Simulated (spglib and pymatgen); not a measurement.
# LiCaSn structure problem

```
LiCaSn
1.0
    4.90119     0.00000     0.00000
   -2.45059     4.24456     0.00000
    0.00000     0.00000    10.84940
Li Ca Sn
3 3 3
Direct
  0.33333   0.66667   0.79957
  0.66667   0.33333   0.49068
  0.33333   0.66667   0.19294
  0.00000   0.00000   0.32811
  0.00000   0.00000   0.66182
  0.00000   0.00000   0.99579
  0.33333   0.66667   0.49497
  0.66667   0.33333   0.14096
  0.66667   0.33333   0.85116
```

### Question
Give the reciprocal lattice vectors (with 2π) and the volume of the Brillouin zone.

### Answer
rows in 1/Å:
```
1.2820  0.7401  0.0000
0.0000  1.4803  0.0000
0.0000  0.0000  0.5791
```

Zone volume 1.099 Å⁻³.

### Question
How many irreducible k-points remain of a Γ-centred 12×12×4 mesh, with time reversal?

### Answer
69 of 576.

The structure is the DFT-relaxed one (GGA, GGA+U or r2SCAN) of Materials Project entry mp-30477. Worked out with spglib and pymatgen to 0.01 Å.
